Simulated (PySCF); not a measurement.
Computed with PBE-D3(BJ)/def2-TZVP // B3LYP-D3(BJ)/def2-TZVP (PySCF). All species are isolated molecules in the gas phase. One relaxed conformer stands for a flexible species; it need not be the lowest. 

Reference species (SMILES): `COCC` (C–C–O–C torsion 73°) (neutral, multiplicity 1).

```json
{
 "HOMO": "-5.73 eV"
}
```

Changed species: `OC(C)C` (C–C–O–H torsion 178°).

Q: What does the change do to the HOMO?

A: the HOMO drops by 0.36 eV, to -6.09 eV.
